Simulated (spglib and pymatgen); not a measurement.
```yaml
crystal:
  lattice:
    - [4.26866, 2.46451, 3.46188]
    - [-4.26866, 2.46451, 3.46188]
    - [0.00000, -4.92902, 3.46188]
  atoms:
    - { symbol: Ir, position: [0.50000, 0.00000, 0.50000] }
    - { symbol: Ir, position: [0.50000, 0.50000, 0.00000] }
    - { symbol: Ir, position: [0.00000, 0.50000, 0.50000] }
    - { symbol: Se, position: [0.38420, 0.11611, 0.87972] }
    - { symbol: Se, position: [0.61580, 0.88389, 0.12028] }
    - { symbol: Se, position: [0.87972, 0.38420, 0.11611] }
    - { symbol: Se, position: [0.12028, 0.61580, 0.88389] }
    - { symbol: Se, position: [0.11611, 0.87972, 0.38420] }
    - { symbol: Se, position: [0.88389, 0.12028, 0.61580] }
    - { symbol: Se, position: [0.37385, 0.37385, 0.37385] }
    - { symbol: Se, position: [0.62615, 0.62615, 0.62615] }
```

Give the reciprocal lattice vectors (with 2π) and the volume of the Brillouin zone.

rows in 1/Å:
```
 0.7360   0.4249   0.6050
-0.7360   0.4249   0.6050
 0.0000  -0.8498   0.6050
```

Zone volume 1.135 Å⁻³.

How many irreducible k-points remain of a Γ-centred 6×6×6 mesh, with time reversal?

40 of 216.

Coordinates from mp-9888 of the Materials Project (computed, not measured). Analysis: spglib and pymatgen, 0.01 Å.
